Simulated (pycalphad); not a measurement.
Source of the numbers: pycalphad with the COST 507 light-alloy database (1999); pressure 1 atm. No gas phase is included, though pure Zn would boil below 1177 °C. The database dates from 1999; later assessments differ in places, in temperatures and in the compounds included.

Molar enthalpy of Sn-3.3Zn-92.6Al (at.%) in equilibrium (SER reference):

| T (°C) | H (kJ/mol) | phases |
|---|---|---|
| 1177 | 46.05 | LIQUID |
| 1097 | 43.52 | LIQUID |
| 1017 | 40.99 | LIQUID |
| 937 | 38.47 | LIQUID |
| 857 | 35.94 | LIQUID |
| 777 | 33.41 | LIQUID |
| 697 | 30.89 | LIQUID |
| 657 | 29.62 | LIQUID |
| 617 | 25.26 | LIQUID + FCC_A1 |
| 537 | 15.72 | FCC_A1 + LIQUID |
| 457 | 12.77 | FCC_A1 + LIQUID |
| 377 | 10.28 | FCC_A1 + LIQUID |
| 297 | 7.94 | FCC_A1 + LIQUID |
| 217 | 5.72 | FCC_A1 + LIQUID |
| 177 | 4.33 | FCC_A1 + BCT_A5 |
| 137 | 3.21 | FCC_A1 + BCT_A5 + HCP_ZN |

Cooling from 657 °C to 177 °C, across the freezing range, releases 25.3 kJ/mol, or 790 J/g. The slope is 32 J/(mol K) in the liquid and 28 J/(mol K) just below the solidus, where it includes any heat of precipitation. Liquidus 626 °C, solidus 208 °C. Changes were sought between steps of 40 K, so a narrower field can be missed.

FCC_A1 is fcc; HCP_ZN is hcp (Zn); BCT_A5 is bct (Sn).
